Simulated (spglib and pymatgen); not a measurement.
LaHg3 in P6₃/mmc

```cif
data_Hg6La2
_chemical_formula_sum 'La2 Hg6'
_space_group_name_H-M_alt 'P63/mmc'
_space_group_IT_number 194
_space_group_name_Hall '-P 6c 2c'
_cell_length_a 6.91501
_cell_length_b 6.91501
_cell_length_c 5.03394
_cell_angle_alpha 90.000
_cell_angle_beta 90.000
_cell_angle_gamma 120.000
loop_
_atom_site_label
_atom_site_type_symbol
_atom_site_symmetry_multiplicity
_atom_site_Wyckoff_symbol
_atom_site_fract_x
_atom_site_fract_y
_atom_site_fract_z
_atom_site_occupancy
La1 La 2 d 0.66667 0.33333 0.25000 1
Hg1 Hg 6 h 0.15983 0.31966 0.25000 1
```

Problem. Do the factor-group analysis of the Γ-point phonons.

Solution. Point group 6/mmm, 8 atoms in the primitive cell, 24 modes. Γ = A1g + A2g + 2B1g + E1g + 3E2g + 2A2u + B1u + B2u + 3E1u + E2u. Acoustic: A2u + E1u. IR active: A2u + 2E1u. Raman active: A1g + E1g + 3E2g. Silent: A2g + 2B1g + B1u + B2u + E2u. (Labels as in phonopy's character tables, standard setting.)

Coordinates from mp-862332 of the Materials Project (computed, not measured). Worked out with spglib and pymatgen to 0.01 Å.
